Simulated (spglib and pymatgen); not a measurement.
An unreduced description of a crystal follows.

```xyz
3
Lattice="7.6573 -3.2618 1.3893 -1.2916 -3.7655 4.4602 2.9792 0.1879 -3.0163" Properties=species:S:1:pos:R:3 pbc="T T T"
Al     4.4597    -1.5718    -0.3119
Nd     1.4108    -0.5158    -0.2724
Si     6.0191    -2.7217     1.1566
```

Q: What is the symmetry of this crystal? Give space group, standard cell and sites.

A: Hexagonal, point group -6m2, Pearson symbol hP3; the primitive cell holds 3 atoms. Sites, in one of the equivalent choices of origin:

Space group P-6m2 (No. 187); a = b = 4.211 Å, c = 4.244 Å, α = β = 90.00°, γ = 120.00°

```json
[
 {"atom": "Nd", "site": "1a", "symmetry": "-6m2", "x": "0.0000", "y": "0.0000", "z": "0.0000"},
 {"atom": "Al", "site": "1f", "symmetry": "-6m2", "x": "0.6667", "y": "0.3333", "z": "0.5000"},
 {"atom": "Si", "site": "1d", "symmetry": "-6m2", "x": "0.3333", "y": "0.6667", "z": "0.5000"}
]
```

Coordinates from mp-1220155 of the Materials Project (computed, not measured). (spglib and pymatgen; tolerance 0.01 Å.)
